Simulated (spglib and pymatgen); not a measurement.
Space group R3m, hexagonal axes (No. 160); a = b = 4.8869 Å, c = 23.8619 Å, α = β = 90.00°, γ = 120.00°

```
atom  site  symmetry       x       y       z
----  ----  --------  ------  ------  ------
Gd      3a        3m  0.0000  0.0000  0.9996
Mg      3a        3m  0.0000  0.0000  0.5004
Mg      3a        3m  0.0000  0.0000  0.8715
Mg      3a        3m  0.0000  0.0000  0.3794
Ni      9b        .m  0.1672  0.3343  0.2691
Ni      9b        .m  0.3367  0.1683  0.1055
Ni      3a        3m  0.0000  0.0000  0.1874
Ni      3a        3m  0.0000  0.0000  0.6881
```

**Question.** Describe the stacking of atomic layers parallel to (100) and the surface mesh of an ideal cut.

**Answer.** Surface mesh 4.887 Å × 23.862 Å, angle 90.0°, area 116.61 Å². The stacking repeats (up to a lateral shift) every 1.411 Å. Layers (atoms within 0.1 Å grouped), per mesh:

| layer | height (Å) | atoms | gap to next (Å) |
|---|---|---|---|
| 1 | 0.01 | Ni4 Gd Mg3 | 0.70 |
| 2 | 0.71 | Ni4 | 0.71 |

Structure: Materials Project mp-1224816, relaxed with DFT. Analysis: spglib and pymatgen, 0.01 Å.
